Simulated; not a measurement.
**Bands, cutoff and cost in G0W0 for K2ZrIBr5 (vacancy-ordered double perovskite-derived) (I4mm)**

Aim: see how the G0W0 gap of K2ZrIBr5 (vacancy-ordered double perovskite-derived) (I4mm) on PBE moves with empty bands and screening cutoff, and what each rung costs.

Main program and level: unnamed code; G0W0 on PBE, plane waves, PAW; PAW set soft_1.

## Step 1: Starting point

The structure is tetragonal, space group I4mm (No. 107). Conventional cell: a = 7.451 Å, b = 7.451 Å, c = 11.040 Å, α = 90.00°, β = 90.00°, γ = 90.00°. Nearest to K lie 10 Br at 3.70 to 3.94 Å and 2 I at 3.73 Å. Nearest to Zr lie 5 Br at 2.62 to 2.63 Å and 1 I at 2.89 Å. Br has 1 Zr at 2.62 Å and 4 K at 3.70 to 3.94 Å nearest. I has 1 Zr at 2.89 Å and 4 K at 3.73 Å nearest. Nearest to Br lie 1 Zr at 2.63 Å and 4 K at 3.73 Å. It derives from K2ZrI6. Farther neighbours and most contacts between anions are not listed.

The structure was relaxed with PBE-D3(BJ). The runs that relaxed it are not among those shown. Spin-orbit coupling is left out unless a step names it.

## Step 2: 390 empty bands, screening to 68 eV

G0W0 replaces the xc potential by the self-energy, built once from these orbitals. Only a window of levels is corrected, while the sums run over the empty bands that the input names. This step takes PAW set soft_1 files.

Input file input.yaml:

```yaml
crystal:
  lattice:
    - [-3.7254529691, 3.7254529691, 5.5198626027]
    - [3.7254529691, -3.7254529691, 5.5198626027]
    - [3.7254529691, 3.7254529691, -5.5198626027]
  atoms:
    - { symbol: K, position: [0.2381591068, 0.7381591068, 0.5] }
    - { symbol: K, position: [0.7381591068, 0.2381591068, 0.5] }
    - { symbol: Zr, position: [-0.0043194292, -0.0043194292, 0.0] }
    - { symbol: Br, position: [0.2515334439, 0.2515334439, 0.4965754569] }
    - { symbol: I, position: [0.2577764347, 0.2577764347, 0.0] }
    - { symbol: Br, position: [0.7572419192, 0.7572419192, 0.0] }
    - { symbol: Br, position: [0.754957987, 0.754957987, 0.5034245431] }
    - { symbol: Br, position: [0.754957987, 0.2515334439, 0.0] }
    - { symbol: Br, position: [0.2515334439, 0.754957987, 0.0] }
kpoints:
  mp_grid: { grid: [4, 4, 4] }
hamiltonian:
  xc: pbe
  pseudopotentials: { kind: paw, paw: { folder: soft_1 } }
scf:
  occupations: { method: fixed }
gw:
  n_empty_bands: 390
  ecut_chi: 68
  qp_bands: [v3, c3]
  qp_kpoints: band_edges
  screening: { model: contour_deformation }
```

The run is started by

```bash
dft run input.yaml --threads 2 --pin off --max-ram 92160MiB --backend cuda --events-out ev --progress --plain --runs-dir out --devices 1 --max-vram 13GiB
```

Numbers of over 12 decimals in the logs are rounded to 6 here.

Log:

```text
GPUs: using 1 of 1 available (devices: 1).
Engine: dft, x86_64-unknown-linux-gnu
Pseudopotentials: kind: paw
Pseudopotential: K, paw, valence charge 9, recommended cutoff 420 eV (normal), soft_1/K.paw
Pseudopotential: Zr, paw, valence charge 12, recommended cutoff 420 eV (normal), soft_1/Zr.paw
Pseudopotential: Br, paw, valence charge 7, recommended cutoff 420 eV (normal), soft_1/Br.paw
Pseudopotential: I, paw, valence charge 17, recommended cutoff 420 eV (normal), soft_1/I.paw
Functional definition: PBE
  parameter kappa = 0.804
  parameter beta = 0.066725
  exchange = pbe_x(kappa = kappa, mu = beta*pi^2/3)
  correlation = pbe_c(beta = beta)
device memory: the entry about to start is reckoned to put 3.2 GiB on a device that reports 58.3 GiB free (of which the cap on the GPU budget leaves the run 13.0 GiB)
GPU FFT provider: cuFFT
GPU libraries: cuBLAS 13.8.2, cuFFT 12.4.0, cuSOLVER 12.3.4
Crystal: 9 atoms, lattice volume = 306.441 Å³
Basis set: ecut = 420 eV, 5963 PW (Γ)
Bands: 50, of which v1, the nominal top of the filled ones, is band 41 counted from 1 (40 counted from 0)
Symmetry: 8 space group operations
Space group: I4mm (ITA 107), of the structure as read, at distance tolerance 6.7e-5 Å
k-points: 13 of 64 (time reversal used)
Non-local potential: K, projectors of the file, l = 0: 3, l = 1: 2, l = 2: 2
Non-local potential: Zr, projectors of the file, l = 0: 3, l = 1: 2, l = 2: 2, l = 3: 1
Non-local potential: Br, projectors of the file, l = 0: 2, l = 1: 2, l = 2: 2
Non-local potential: I, projectors of the file, l = 0: 2, l = 1: 2, l = 2: 2, l = 3: 1
PAW form: soft (Blöchl's): semilocal exchange-correlation on the pseudo side does not see the compensation charge
PAW one-centre angular grid: K, 110 points (default); XC on 64 Gauss nodes
PAW one-centre angular grid: Zr, 590 points (default); XC on 64 Gauss nodes
PAW one-centre angular grid: Br, 110 points (default); XC on 64 Gauss nodes
PAW one-centre angular grid: I, 590 points (default); XC on 64 Gauss nodes
Initial density: superposition of atomic densities (chi_scale 0.1, normalization cell, long waves kept (reshape's long-wave potential 0.01 eV rms))
Initial wavefunctions: pseudopotential atomic-orbital guess
GPU buffer pool allocated for 157464 grid points (all kernels)
GPU transforms: local potential and band sums: pruned to the plane-wave sphere, on 54×54×54
Functional: x = pbe(κ = 0.804, μ = 0.219515), c = pbe(β = 0.066725)
SCF iter   1: F=—  HF=-28707.087661 eV  |F-HF|=—  |Δ(HF+E_count)|=         —  Δρ=4.98e-2  dr2=2.55e1  ethr=3.10e-3  ⟨swp⟩=5.0  Hψ=2116  notcnv=0  defer=78
preconditioner: auto → Resta (q_TF=auto, 2.190 Å⁻¹)  ε∞=4.3  [insulator: Δε(μ)=0.542 eV  Ē_g=8.072 eV  n_scr=58 (ndim 8)  ℏωp=14.7 eV  f_vac=0.002  ε∞_Penn≈4.3]
SCF iter   2: F=—  HF=-28703.080689 eV  |F-HF|=—  |Δ(HF+E_count)|=    4.01e0  Δρ=1.85e-2  dr2=2.74e0  ethr=3.10e-3  ⟨swp⟩=4.3  Hψ=1475  notcnv=0  defer=79
SCF iter   3: F=—  HF=-28702.413241 eV  |F-HF|=—  |Δ(HF+E_count)|=   6.67e-1  Δρ=9.75e-3  dr2=7.04e-1  ethr=3.10e-3  ⟨swp⟩=3.3  Hψ=873  notcnv=0  defer=81
SCF iter   4: F=—  HF=-28702.154162 eV  |F-HF|=—  |Δ(HF+E_count)|=   2.59e-1  Δρ=3.92e-3  dr2=1.58e-1  ethr=8.59e-4  ⟨swp⟩=3.6  Hψ=1226  notcnv=0  defer=86
SCF iter   5: F=—  HF=-28702.124940 eV  |F-HF|=—  |Δ(HF+E_count)|=   2.92e-2  Δρ=1.05e-3  dr2=8.54e-3  ethr=1.93e-4  ⟨swp⟩=3.0  Hψ=1298  notcnv=0  defer=88
SCF iter   6: F=—  HF=-28702.124544 eV  |F-HF|=—  |Δ(HF+E_count)|=   3.96e-4  Δρ=3.70e-4  dr2=8.52e-4  ethr=1.04e-5  ⟨swp⟩=3.0  Hψ=1215  notcnv=0  defer=90
SCF iter   7: F=—  HF=-28702.124392 eV  |F-HF|=—  |Δ(HF+E_count)|=   1.51e-4  Δρ=7.59e-5  dr2=2.30e-5  ethr=1.04e-6  ⟨swp⟩=2.0  Hψ=1139  notcnv=0  defer=88
SCF iter   8: F=—  HF=-28702.124442 eV  |F-HF|=—  |Δ(HF+E_count)|=   4.92e-5  Δρ=2.07e-5  dr2=2.92e-6  ethr=2.81e-8  ⟨swp⟩=2.0  Hψ=1038  notcnv=0  defer=83
SCF iter   9: F=—  HF=-28702.124446 eV  |F-HF|=—  |Δ(HF+E_count)|=   4.06e-6  Δρ=5.56e-6  dr2=1.36e-7  ethr=3.57e-9  ⟨swp⟩=2.0  Hψ=1119  notcnv=0  defer=83
SCF iter  10: F=-28702.124446 eV  HF=-28702.124446 eV  |F-HF|=1.90e-8  |Δ(HF+E_count)|=   2.25e-7  Δρ=1.48e-6  dr2=1.31e-8  ethr=1.22e-10  ⟨swp⟩=17.8  Hψ=3546  notcnv=0
SCF 1 converged in 10 iterations: F = -28702.124446 eV  dr2 = 1.31e-8
  greatest PAW one-centre occupation: 0.999 electrons in one spin orbital (limit 2), on the I atom at site 4 (counted from 0), in its partial waves of l = 2
device memory: the entry about to start is reckoned to put 3.8 GiB (of the 3.9 GiB reckoned in all, the device holds 0.1 GiB already) on a device that reports 55.1 GiB free (of which the cap on the GPU budget leaves the run 12.9 GiB)
NSCF: frozen V_eff on 13 k-points
the band table was solved once the SCF had ended and its energy, with any forces and stress, was formed, with the checks that follow a solve (2873 applications of the Hamiltonian). They found nothing against the state; the energy, forces and stress were not computed again (output.eigenvalues in the input reference)
device memory: the entry about to start is reckoned to put 4.9 GiB on a device that reports 54.2 GiB free (of which the cap on the GPU budget leaves the run 13.0 GiB)
NSCF: frozen V_eff on 13 k-points
G₀W₀ screening: q 1/13
[... further progress lines ...]
device memory: the entry about to start is reckoned to put 1.4 GiB on a device that reports 45.8 GiB free (of which the cap on the GPU budget leaves the run 13.0 GiB)
NSCF: frozen V_eff on 1 k-points
device memory: the entry about to start is reckoned to put 1.4 GiB on a device that reports 45.7 GiB free (of which the cap on the GPU budget leaves the run 13.0 GiB)
NSCF: frozen V_eff on 1 k-points
SCF converged after 10 iterations
Free energy (F): -28702.124446 eV
Harris-Foulkes:  -28702.124446 eV  (|F-HF|=1.90e-8)
Internal energy: -28702.124446 eV  (E = F + TS)
E sigma→0 (E₀):  -28702.124446 eV
Fermi energy:    3.334250 eV
--- Per-component energies (eV) ---
  E_band       = -913.024389
  E_kinetic    = 1642.078349
  E_local      = -5930.912705  (includes V_loc(G=0)·N_el)
  E_nonlocal   = 471.377417
  E_hartree    = 2291.117513
  E_xc         = -1519.375622
  E_vxc        = -1170.513896  (∫ρ·V_xc dr)
  E_paw        = -20879.768113  (= ΣΔE_a)
  E_vpaw       = -507.288152  (= ΣTr[D̂ρ^β])
  E_aug_tail   = -0.002526  (compensation charges beyond the density's cutoff)
  E_ewald      = -4776.638758
  E_smearing   = -0.000000  (= −TS)
  E_closure    = -0.000000  (closes the sum)
  Σ components = -28702.124446   (vs F -28702.124446, Δ=0.00e0)
--- Band table (eV; the first three rows and the last of 13) ---
  k-point 0: bands = [... 37 lower, 3.0332, 3.0833, 3.3342, 3.3342, 5.5302, 5.5302, 5.6202, 7.2536, ... 5 higher]
  k-point 1: bands = [... 37 lower, 2.6379, 2.8689, 2.9289, 3.3077, 5.5335, 5.8244, 5.9222, 7.8131, ... 5 higher]
  k-point 2: bands = [... 37 lower, 2.2910, 2.4665, 2.8047, 3.2829, 5.5390, 6.0952, 6.2074, 7.3253, ... 5 higher]
  k-point 12: bands = [... 37 lower, 2.2895, 2.5496, 2.5496, 3.0193, 5.6228, 6.1012, 6.1012, 7.2013, ... 5 higher]
--- G₀W₀: contour deformation, 6 samples at zero and on the imaginary axis and 2 off it, 64 q-points, 390 empty bands' worth ---
  eigenvalues of the whole cell's RPA ε∞ on this k-mesh (on a slab, of 1 + 4πα/V) = 3.5368, 3.5368, 3.6975; static W/v taken at q = 0 is 0.278591
  bands read: the sum over 431 bands ends inside a degenerate multiplet in 1 slot, whose members it reads at an even weight; the widest, k=8: bands 431 to 432 (counted from 1) at 1/2 each
  gw.qp_kpoints: band_edges: 13 of 13 stored k-points solved, in 1 pass; an edge of the gap read off the rows below is read off those points alone
    ik  band        ε_KS         Σx   Σc(E_QP)       V_xc       Z   E_QP_lin       E_QP  E_QP is
     0    39      3.0833   -18.8980     2.1021   -15.9704  0.7727     2.2427     2.2578  root
     0    40      3.3342   -18.5110     2.1714   -15.4721  0.7685     2.4482     2.4668  root
     0    41      3.3342   -18.5110     2.1714   -15.4721  0.7685     2.4482     2.4668  root
     0    42      5.5302    -9.8980    -4.5481   -15.4633  0.7585     6.5733     6.5474  root
     0    43      5.5302    -9.8980    -4.5481   -15.4633  0.7585     6.5733     6.5474  root
     0    44      5.6202    -9.9732    -4.5706   -15.5888  0.7596     6.6926     6.6653  root
     1    39      2.8689   -18.1897     2.2226   -15.0806  0.7631     1.9605     1.9824  root
     1    40      2.9289   -18.5379     2.1991   -15.4695  0.7671     2.0402     2.0597  root
     1    41      3.3077   -18.4656     2.1776   -15.4189  0.7680     2.4198     2.4386  root
     1    42      5.5335    -9.8771    -4.5870   -15.4856  0.7579     6.5814     6.5551  root
     1    43      5.8244   -10.5495    -4.6352   -16.2290  0.7501     6.9001     6.8687  root
     1    44      5.9222   -10.6839    -4.6368   -16.3935  0.7513     7.0280     6.9951  root
     2    39      2.4665   -19.4424     2.5700   -15.9339  0.7609     1.5042     1.5280  root
     2    40      2.8047   -18.7911     2.2348   -15.6932  0.7670     1.9231     1.9416  root
     2    41      3.2829   -18.4318     2.1847   -15.3765  0.7676     2.3933     2.4124  root
     2    42      5.5390    -9.8739    -4.6254   -15.5260  0.7573     6.5925     6.5656  root
     2    43      6.0952   -11.0317    -4.7965   -16.9098  0.7410     7.2149     7.1767  root
     2    44      6.2074   -11.2443    -4.7861   -17.1424  0.7419     7.3593     7.3194  root
     3    39      2.8344   -19.6397     2.6470   -16.0783  0.7575     1.8974     1.9200  root
     3    40      3.1646   -18.3645     2.2150   -15.2654  0.7657     2.2598     2.2805  root
     3    41      3.1721   -18.3914     2.1388   -15.3918  0.7685     2.2927     2.3113  root
     3    42      5.6326   -10.0497    -4.5791   -15.6517  0.7565     6.6827     6.6555  root
     3    43      5.6866   -10.2088    -4.6033   -15.8452  0.7541     6.7484     6.7197  root
     3    44      5.7645   -10.2812    -4.6095   -15.9476  0.7556     6.8511     6.8214  root
[...]
11    43      5.9182   -10.6282    -4.6664   -16.3691  0.7512     7.0258     6.9927  root
    11    44      6.0978   -11.0388    -4.7948   -16.9142  0.7410     7.2167     7.1786  root
    12    39      2.5496   -19.6530     2.5892   -16.1508  0.7605     1.6143     1.6366  root
    12    40      2.5496   -19.6530     2.5892   -16.1508  0.7605     1.6143     1.6366  root
    12    41      3.0193   -19.8919     2.6267   -16.3688  0.7600     2.1023     2.1229  root
    12    42      5.6228    -9.9264    -4.6356   -15.6132  0.7589     6.7020     6.6740  root
    12    43      6.1012   -11.0513    -4.7931   -16.9243  0.7409     7.2192     7.1811  root
    12    44      6.1012   -11.0513    -4.7931   -16.9243  0.7409     7.2192     7.1811  root
```

Elapsed: 62 s, on 1 × NVIDIA H100 80GB HBM3 (shared by 6 runs) with 2 threads of AMD EPYC 7R13 (Zen 3), shared host; peak memory 2.2 GiB; 84 s of CPU time.

This step gave:

```yaml
bands_summed: 431
rpa_eps_infinity_on_this_mesh_eigenvalues: 3.537, 3.537, 3.698
plane_waves_in_the_screening_matrix: 371
q_points_in_the_mesh: 64
g0w0_gap_on_the_mesh: 4.081 eV
k_of_the_valence_top: 0, 0, 0
k_of_the_conduction_bottom: 0, 0, 0
starting_gap_on_the_mesh: 2.196 eV
z_at_the_valence_top: 0.7685
z_at_the_conduction_bottom: 0.7585
least_direct_g0w0_gap_on_the_computed_points: 4.081 eV
```

The gap on the mesh goes from 2.20 eV to 4.08 eV, a correction of +1.88 eV. Between the two edge states, bare exchange in place of the xc potential would open the gap by 8.60 eV, and correlation takes back 6.72 eV.

## Step 3: 1542 empty bands, screening to 170 eV

Bands and screening cutoff are moved together, since each hides the error of the other.

input.yaml: that of step 2 with these lines changed.

```diff
@@ -23,4 +23,4 @@
 gw:
-  n_empty_bands: 390
-  ecut_chi: 68
+  n_empty_bands: 1542
+  ecut_chi: 170.0
   qp_bands: [v3, c3]
```

Log:

```text
GPUs: using 1 of 1 available (devices: 1).
[...]
GPU FFT provider: cuFFT
GPU libraries: cuBLAS 13.8.2, cuFFT 12.4.0, cuSOLVER 12.3.4
Crystal: 9 atoms, lattice volume = 306.441 Å³
Basis set: ecut = 420 eV, 5963 PW (Γ)
Bands: 50, of which v1, the nominal top of the filled ones, is band 41 counted from 1 (40 counted from 0)
Symmetry: 8 space group operations
[...]
k-points: 13 of 64 (time reversal used)
[...]
GPU buffer pool allocated for 157464 grid points (all kernels)
[...]
SCF iter   1: F=—  HF=-28707.087661 eV  |F-HF|=—  |Δ(HF+E_count)|=         —  Δρ=4.98e-2  dr2=2.55e1  ethr=3.10e-3  ⟨swp⟩=5.0  Hψ=2116  notcnv=0  defer=78
[...]
SCF iter  10: F=-28702.124446 eV  HF=-28702.124446 eV  |F-HF|=1.90e-8  |Δ(HF+E_count)|=   2.25e-7  Δρ=1.48e-6  dr2=1.31e-8  ethr=1.22e-10  ⟨swp⟩=17.8  Hψ=3546  notcnv=0
SCF 1 converged in 10 iterations: F = -28702.124446 eV  dr2 = 1.31e-8
[...]
NSCF: frozen V_eff on 13 k-points
[...]
G₀W₀ screening: q 1/13
[... further progress lines ...]
[...]
SCF converged after 10 iterations
Free energy (F): -28702.124446 eV
[...]
Internal energy: -28702.124446 eV  (E = F + TS)
E sigma→0 (E₀):  -28702.124446 eV
Fermi energy:    3.334250 eV
[...]
--- Band table (eV; the first three rows and the last of 13) ---
  k-point 0: bands = [... 37 lower, 3.0332, 3.0833, 3.3342, 3.3342, 5.5302, 5.5302, 5.6202, 7.2536, ... 5 higher]
  k-point 1: bands = [... 37 lower, 2.6379, 2.8689, 2.9289, 3.3077, 5.5335, 5.8244, 5.9222, 7.8131, ... 5 higher]
  k-point 2: bands = [... 37 lower, 2.2910, 2.4665, 2.8047, 3.2829, 5.5390, 6.0952, 6.2074, 7.3253, ... 5 higher]
  k-point 12: bands = [... 37 lower, 2.2895, 2.5496, 2.5496, 3.0193, 5.6228, 6.1012, 6.1012, 7.2013, ... 5 higher]
[...]
0    39      3.0833   -18.8980     1.6853   -15.9704  0.7683     1.8025     1.8410  root
     0    40      3.3342   -18.5110     1.7737   -15.4721  0.7646     2.0247     2.0690  root
     0    41      3.3342   -18.5110     1.7737   -15.4721  0.7646     2.0247     2.0690  root
     0    42      5.5302    -9.8980    -4.8398   -15.4633  0.7538     6.2680     6.2557  root
     0    43      5.5302    -9.8980    -4.8398   -15.4633  0.7538     6.2680     6.2557  root
     0    44      5.6202    -9.9732    -4.8649   -15.5888  0.7549     6.3841     6.3709  root
     1    39      2.8689   -18.1897     1.8516   -15.0806  0.7593     1.5617     1.6114  root
     1    40      2.9289   -18.5379     1.8093   -15.4695  0.7631     1.6239     1.6699  root
[...]
12    41      3.0193   -19.8919     2.2194   -16.3688  0.7549     1.6668     1.7155  root
    12    42      5.6228    -9.9264    -4.9282   -15.6132  0.7542     6.3949     6.3813  root
    12    43      6.1012   -11.0513    -5.1289   -16.9243  0.7353     6.8619     6.8453  root
    12    44      6.1012   -11.0513    -5.1289   -16.9243  0.7353     6.8619     6.8453  root
```

Elapsed: 4.7 min, on 1 × NVIDIA H100 80GB HBM3 (shared by 6 runs) with 2 threads; peak memory 8.8 GiB.

Numbers from this step:

```yaml
bands_summed: 1583
rpa_eps_infinity_on_this_mesh_eigenvalues: 3.528, 3.528, 3.688
plane_waves_in_the_screening_matrix: 1515
q_points_in_the_mesh: 64
g0w0_gap_on_the_mesh: 4.187 eV
k_of_the_valence_top: 0, 0, 0
k_of_the_conduction_bottom: 0, 0, 0
starting_gap_on_the_mesh: 2.196 eV
z_at_the_valence_top: 0.7646
z_at_the_conduction_bottom: 0.7538
least_direct_g0w0_gap_on_the_computed_points: 4.187 eV
```

Against the run with 4×4×4 mesh, 390 empty bands, screening to 68 eV, PAW set soft_1 files, the gap moves by +0.11 eV.

## Step 4: Side by side

Times are wall times on 1 × NVIDIA H100 80GB HBM3 (shared by 6 runs) with 2 threads of AMD EPYC 7R13 (Zen 3), shared host, good to a factor of about two.

| mesh | files | frequency | bands summed | cutoff (eV) | start (eV) | G0W0 (eV) | time | host memory (GiB) |
| --- | --- | --- | --- | --- | --- | --- | --- | --- |
| 4×4×4 | PAW set soft_1 | contour deformation | 431 | 68 | 2.196 | 4.081 | 62 s | 2.2 |
| 4×4×4 | PAW set soft_1 | contour deformation | 1583 | 170 | 2.196 | 4.187 | 4.7 min | 8.8 |

How the two edges are built up, in eV (the quasiparticle level is the starting level plus Σx plus Σc less Vxc):

| run | edge | start | Σx | Σc | Vxc | Z | QP |
| --- | --- | --- | --- | --- | --- | --- | --- |
| 431 bands | valence top | 3.33 | -18.51 | 2.17 | -15.47 | 0.77 | 2.47 |
| 431 bands | conduction bottom | 5.53 | -9.90 | -4.55 | -15.46 | 0.76 | 6.55 |
| 1583 bands | valence top | 3.33 | -18.51 | 1.77 | -15.47 | 0.76 | 2.07 |
| 1583 bands | conduction bottom | 5.53 | -9.90 | -4.84 | -15.46 | 0.75 | 6.26 |

## Step 5: Results

```yaml
431_bands_68_ev: 4.081 eV
1583_bands_170_ev: 4.187 eV
estimated_limit_in_bands_and_cutoff: 4.23 eV
mesh_and_start: 4×4×4, PBE
```

In words: A line in one over the bands through the two rungs gives 4.23 eV, +0.04 eV from the top rung; with two points alone it is an unchecked estimate. The rungs stand 0.15 eV (431 bands) and 0.04 eV (1583 bands) from it. From 431 to 1583 bands the gap moves by +0.11 eV while the time grows 4.5-fold. Σc changes by −0.40 eV at the valence top and −0.29 eV at the conduction bottom, so the levels themselves move more than the gap between them. The many-body steps are scalar-relativistic: spin-orbit coupling is not in them.

[Paths, hosts, dates, memory and timing lines, banners, echoed tables and standing remarks are left out of the program output.]

[Logs are printed without paths, hosts, clocks, repeated set-up lines and the standing remarks that a program may print on its own settings, such as how far it seeks lower states.]

[Runs of the session that timed out or met a known fault of the program may be left out.]

[Cells called generated may have been cut or substituted from an entry of the Crystallography Open Database or the Materials Project.]

[Hosts, paths, dates, database ids (printed as entryN), source tags and the programs' standing remarks are cut or masked in the printed files.]
